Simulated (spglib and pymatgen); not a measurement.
## HfN in P6₃/mmc

```cif
data_Hf2N2
_chemical_formula_sum 'Hf2 N2'
_space_group_name_H-M_alt 'P63/mmc'
_space_group_IT_number 194
_space_group_name_Hall '-P 6c 2c'
_cell_length_a 3.13391
_cell_length_b 3.13391
_cell_length_c 5.41677
_cell_angle_alpha 90.000
_cell_angle_beta 90.000
_cell_angle_gamma 120.000
loop_
_atom_site_label
_atom_site_type_symbol
_atom_site_symmetry_multiplicity
_atom_site_Wyckoff_symbol
_atom_site_fract_x
_atom_site_fract_y
_atom_site_fract_z
_atom_site_occupancy
Hf1 Hf 2 c 0.33333 0.66667 0.25000 1
N1 N 2 a 0.00000 0.00000 0.00000 1
```

Problem. Decompose the zone-centre vibrations into irreducible representations and say which are IR or Raman active.

Solution. Point group 6/mmm, 4 atoms in the primitive cell, 12 modes. Γ = B1g + E2g + 2A2u + B2u + 2E1u + E2u. Acoustic: A2u + E1u. IR active: A2u + E1u. Raman active: E2g. Silent: B1g + B2u + E2u. (Labels as in phonopy's character tables, standard setting.)

Coordinates from mp-1096994 of the Materials Project (computed, not measured). Analysis: spglib and pymatgen, 0.01 Å.
